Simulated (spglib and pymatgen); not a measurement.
The cell below is in an arbitrary setting: basis, origin, orientation and order of atoms are not standard.

```xyz
8
Lattice="6.0646 5.0748 -2.9145 -4.7777 4.3476 -2.3714 -4.3886 1.4518 1.5194" Properties=species:S:1:pos:R:3 pbc="T T T"
Al    -5.3429     2.7907     0.4349
Al    -1.9837     8.8065    -3.4018
Al    -4.0659     5.0939    -1.0211
Al    -1.6026     5.9548    -2.5198
Pd    -1.7783     3.7626    -1.0467
Pd     0.4761     5.7370    -1.0412
Pd    -3.8260     7.2648    -2.5164
Pd    -3.0892     1.5338     0.4681
```

Determine the space group and list the independent atoms.

Cubic, point group 23, Pearson symbol cP8; the primitive cell holds 8 atoms. Sites, in one of the equivalent choices of origin:

Space group P2₁3 (No. 198); a = 4.8658 Å, b = 4.8658 Å, c = 4.8658 Å, α = 90.00°, β = 90.00°, γ = 90.00°

```json
[
 {"atom": "Al", "site": "4a", "symmetry": ".3.", "x": "0.8444", "y": "0.8444", "z": "0.8444"},
 {"atom": "Pd", "site": "4a", "symmetry": ".3.", "x": "0.1482", "y": "0.1482", "z": "0.1482"}
]
```

Structure: Materials Project mp-7189, relaxed with DFT. Worked out with spglib and pymatgen to 0.01 Å.
